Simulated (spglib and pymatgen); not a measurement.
Nb₂Tl₅S₄Cl₉: orthorhombic, a = 7.2131 Å, b = 9.7973 Å, c = 15.9329 Å, α = 90.00°, β = 90.00°, γ = 90.00°.

Question: Give the spacings of the planes (203) and (-2 3 1) and the angle between them.

Answer: d(203) = 2.984 Å, d(-2 3 1) = 2.393 Å, angle between normals 117.7°; both lie in the zone [-9 -8 6].

Question: Give the spacings of the planes (100) and (-1 0 3) and the angle between them.

Answer: d(100) = 7.213 Å, d(-1 0 3) = 4.277 Å, angle between normals 126.4°; both lie in the zone [0 -1 0].

Question: Compute d for (-2 3 0) and (1 -1 2) and their interplanar angle.

Answer: d(-2 3 0) = 2.421 Å, d(1 -1 2) = 4.693 Å, angle between normals 142.4°; both lie in the zone [6 4 -1].

Structure: Materials Project mp-555900, relaxed with DFT. Analysis: spglib and pymatgen, 0.01 Å.
